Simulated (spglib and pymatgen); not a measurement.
This cell was written in a non-standard basis with a shifted origin.

```
CELL_PARAMETERS angstrom
     -7.30204    -6.19874    -1.38494
      4.33611     7.36764    -1.48195
      1.82259     7.44147    -8.46931
ATOMIC_POSITIONS crystal
  Cu 0.57597 0.75093 0.45060
  Cu 0.57597 0.41760 0.78393
  I  0.57597 0.91760 0.78393
  La 0.57597 0.28973 0.11727
  La 0.57597 0.87881 0.11727
```

Problem. What is the symmetry of this crystal? Give space group, standard cell and sites.

Solution. Hexagonal, point group -6m2, Pearson symbol hP5; the primitive cell holds 5 atoms. Sites, in one of the equivalent choices of origin:

Space group P-6m2 (No. 187); a = 4.2874 Å, b = 4.2874 Å, c = 8.6764 Å, α = 90.00°, β = 90.00°, γ = 120.00°

```json
[
 {"atom": "La", "site": "2h", "symmetry": "3m.", "x": "0.3333", "y": "0.6667", "z": "0.2055"},
 {"atom": "Cu", "site": "1e", "symmetry": "-6m2", "x": "0.6667", "y": "0.3333", "z": "0.0000"},
 {"atom": "Cu", "site": "1a", "symmetry": "-6m2", "x": "0.0000", "y": "0.0000", "z": "0.0000"},
 {"atom": "I", "site": "1b", "symmetry": "-6m2", "x": "0.0000", "y": "0.0000", "z": "0.5000"}
]
```

Structure: Materials Project mp-1207003, relaxed with DFT. By spglib and pymatgen, symprec 0.01 Å.
